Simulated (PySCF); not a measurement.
Gas-phase reaction: H₃SiCCH + 2 CH₃SiH₂ = 2 CH₃SiH + vinylsilane

Method: PySCF energies plus ideal-gas RRHO corrections (1 bar). † marks an energy on the PBE0/def2-TZVP geometry and frequencies; other levels use their own. MP2 and CCSD(T) freeze the core. 6-31G* has spherical d functions here. Open shells (unrestricted): CH₃SiH₂ (multiplicity 2); the rest are closed-shell singlets. B3LYP is the form with VWN-RPA correlation. CH₃SiH₂, CH₃SiH: computed as isolated molecules; such fragments, hydroxides, amides, oligomers or adducts are transient or little studied in the gas. MP2 isn't extrapolated to the basis-set limit; its ΔH°(298 K) is 26.8 kJ in def2-SVP and 26.5 kJ in def2-TZVPP. CCSD(T) isn't extrapolated to the basis-set limit; its ΔH°(298 K) is -12.6 kJ in def2-SVP and -8.5 kJ in def2-TZVPP. The harmonic model lacks anharmonicity and excited electronic states, which grow with temperature; levels with a mode under 35 cm⁻¹ are left out. Internal rotation in CH₃SiH₂, CH₃SiH, vinylsilane is treated as a harmonic vibration of one conformer, which makes the entropy rough.

ΔH° and ΔS° at 298 K: B3LYP/6-31G* -19 kJ, 0 J/K; CCSD(T)/def2-SVP† -13 kJ, 5 J/K; HF/def2-TZVP† 71 kJ, 5 J/K; MP2/def2-SVP† 27 kJ, 5 J/K.

Q: With the heat capacities included, give log10 K (1 bar) at 800, 1000, 1800, 2000, 2500 K from B3LYP/6-31G*, CCSD(T)/def2-SVP†, HF/def2-TZVP†, MP2/def2-SVP†.

A: 
```csv
T (K),B3LYP/6-31G*,CCSD(T)/def2-SVP†,HF/def2-TZVP†,MP2/def2-SVP†
800,1.1,0.9,-4.5,-1.6
1000,0.8,0.7,-3.6,-1.3
1800,0.2,0.3,-2.1,-0.8
2000,0.2,0.3,-1.9,-0.8
2500,0.0,0.2,-1.6,-0.7
```
